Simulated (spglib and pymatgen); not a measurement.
**AgRh(SO4)2: a form to analyse**

The cell below is in an arbitrary setting: basis, origin, orientation and order of atoms are not standard.

```
CELL_PARAMETERS angstrom
     -3.90645     0.16840     8.24468
      1.94905     2.00274     3.90851
     -8.46911     1.17139     1.64901
ATOMIC_POSITIONS crystal
  Ag 0.74038 0.87760 0.87721
  O  0.27744 0.05488 0.63637
  O  0.33074 0.99492 0.16953
  O  0.72982 0.64732 0.59155
  O  0.15002 0.76028 0.58489
  O  0.20332 0.70032 0.11805
  O  0.03648 0.32942 0.12929
  O  0.44428 0.42578 0.62513
  O  0.75094 0.10788 0.16287
  Rh 0.24038 0.37760 0.87721
  S  0.39520 0.58913 0.51086
  S  0.08556 0.16607 0.24356
```

**Question.** Determine the space group and list the independent atoms.

**Answer.** Monoclinic, point group 2/m, Pearson symbol mS24; the primitive cell holds 12 atoms. Sites, in one of the equivalent choices of origin:

Space group C2/m (No. 12); a = 8.0825 Å, b = 5.1979 Å, c = 7.5136 Å, α = γ = 90.00°, β = 93.51°

```json
[
 {"atom": "Ag", "site": "2c", "symmetry": "2/m", "x": "0.5000", "y": "0.5000", "z": "0.5000"},
 {"atom": "Rh", "site": "2a", "symmetry": "2/m", "x": "0.0000", "y": "0.0000", "z": "0.0000"},
 {"atom": "S", "site": "4i", "symmetry": "m", "x": "0.3663", "y": "0.0000", "z": "0.2115"},
 {"atom": "O", "site": "4i", "symmetry": "m", "x": "0.2923", "y": "0.0000", "z": "0.3827"},
 {"atom": "O", "site": "8j", "symmetry": "1", "x": "0.4776", "y": "0.2368", "z": "0.2038"},
 {"atom": "O", "site": "4i", "symmetry": "m", "x": "0.2521", "y": "0.0000", "z": "0.0482"}
]
```

The structure is the DFT-relaxed one (GGA, GGA+U or r2SCAN) of Materials Project entry mp-1214944. Analysis: spglib and pymatgen, 0.01 Å.
